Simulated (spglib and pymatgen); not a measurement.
**Nd(Sb₃Ru)₄ in Im-3**

Space group Im-3 (No. 204); a = b = c = 9.3305 Å, α = β = γ = 90.00°

```csv
atom,site,symmetry,x,y,z
Nd,2a,m-3.,0.0000,0.0000,0.0000
Sb,24g,m..,0.0000,0.3406,0.1581
Ru,8c,.-3.,0.2500,0.2500,0.2500
```

Task: Expand the sites to the full conventional cell.

Result: 34 atoms, in fractional coordinates:

```csv
atom,x,y,z
Nd,0.0000,0.0000,0.0000
Nd,0.5000,0.5000,0.5000
Sb,0.0000,0.3406,0.1581
Sb,0.0000,0.3406,0.8419
Sb,0.0000,0.6594,0.1581
Sb,0.0000,0.6594,0.8419
Sb,0.1581,0.0000,0.3406
Sb,0.1581,0.0000,0.6594
Sb,0.1594,0.3419,0.5000
Sb,0.1594,0.6581,0.5000
Sb,0.3406,0.1581,0.0000
Sb,0.3406,0.8419,0.0000
Sb,0.3419,0.5000,0.1594
Sb,0.3419,0.5000,0.8406
Sb,0.5000,0.1594,0.3419
Sb,0.5000,0.1594,0.6581
Sb,0.5000,0.8406,0.3419
Sb,0.5000,0.8406,0.6581
Sb,0.6581,0.5000,0.1594
Sb,0.6581,0.5000,0.8406
Sb,0.6594,0.1581,0.0000
Sb,0.6594,0.8419,0.0000
Sb,0.8406,0.3419,0.5000
Sb,0.8406,0.6581,0.5000
Sb,0.8419,0.0000,0.3406
Sb,0.8419,0.0000,0.6594
Ru,0.2500,0.2500,0.2500
Ru,0.2500,0.2500,0.7500
Ru,0.2500,0.7500,0.2500
Ru,0.2500,0.7500,0.7500
Ru,0.7500,0.2500,0.2500
Ru,0.7500,0.2500,0.7500
Ru,0.7500,0.7500,0.2500
Ru,0.7500,0.7500,0.7500
```

Coordinates from mp-1189354 of the Materials Project (computed, not measured). Analysis: spglib and pymatgen, 0.01 Å.
